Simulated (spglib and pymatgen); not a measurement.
Mn2Sb structure problem

Space group P4/nmm, origin choice 1 (No. 129); a = 4.0378 Å, b = 4.0378 Å, c = 6.7911 Å, α = 90.00°, β = 90.00°, γ = 90.00°

```
atom  site  symmetry       x       y       z
----  ----  --------  ------  ------  ------
Mn      2a      -4m2  0.0000  0.0000  0.0000
Mn      2c       4mm  0.5000  0.0000  0.3037
Sb      2c       4mm  0.0000  0.5000  0.2877
```

**Question.** Which reflections appear in the electron diffraction pattern down [001]?

**Answer.** one of each Friedel pair, out to 0.99 1/Å (kinematic intensities, thin crystal, no double diffraction; above 0.5 % of the strongest):

```json
[
 {"hkl": "110", "g (1/Å)": "0.350", "d (Å)": "2.855", "I (%)": "37"},
 {"hkl": "1 -1 0", "g (1/Å)": "0.350", "d (Å)": "2.855", "I (%)": "37"},
 {"hkl": "200", "g (1/Å)": "0.495", "d (Å)": "2.019", "I (%)": "100"},
 {"hkl": "020", "g (1/Å)": "0.495", "d (Å)": "2.019", "I (%)": "100"},
 {"hkl": "220", "g (1/Å)": "0.700", "d (Å)": "1.428", "I (%)": "50"},
 {"hkl": "2 -2 0", "g (1/Å)": "0.700", "d (Å)": "1.428", "I (%)": "50"},
 {"hkl": "310", "g (1/Å)": "0.783", "d (Å)": "1.277", "I (%)": "8.1"},
 {"hkl": "3 -1 0", "g (1/Å)": "0.783", "d (Å)": "1.277", "I (%)": "8.1"},
 {"hkl": "130", "g (1/Å)": "0.783", "d (Å)": "1.277", "I (%)": "8.1"},
 {"hkl": "1 -3 0", "g (1/Å)": "0.783", "d (Å)": "1.277", "I (%)": "8.1"},
 {"hkl": "400", "g (1/Å)": "0.991", "d (Å)": "1.009", "I (%)": "22"},
 {"hkl": "040", "g (1/Å)": "0.991", "d (Å)": "1.009", "I (%)": "22"}
]
```

Structure: Materials Project mp-20664, relaxed with DFT. Worked out with spglib and pymatgen to 0.01 Å.
